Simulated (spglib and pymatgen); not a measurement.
Space group Fddd, origin choice 1 (No. 70); a = 4.1891 Å, b = 7.2974 Å, c = 14.5064 Å, α = 90.00°, β = 90.00°, γ = 90.00°

```
atom  site  symmetry       x       y       z
----  ----  --------  ------  ------  ------
Cr     16g       ..2  0.0000  0.0000  0.4171
Cr     16f       .2.  0.0000  0.1652  0.0000
B      16g       ..2  0.0000  0.0000  0.1257
```

Problem. Describe the stacking of atomic layers parallel to (110) and the surface mesh of an ideal cut.

Solution. Surface mesh 4.207 Å × 14.506 Å, angle 90.0°, area 61.03 Å². The stacking repeats (up to a lateral shift) every 1.817 Å. Layers (atoms within 0.1 Å grouped), per mesh:

| layer | height (Å) | atoms | gap to next (Å) |
|---|---|---|---|
| 1 | 0.00 | Cr2 | 0.60 |
| 2 | 0.60 | B4 Cr4 | 0.60 |
| 3 | 1.20 | Cr2 | 0.62 |

Structure: Materials Project mp-569424, relaxed with DFT. (spglib and pymatgen; tolerance 0.01 Å.)
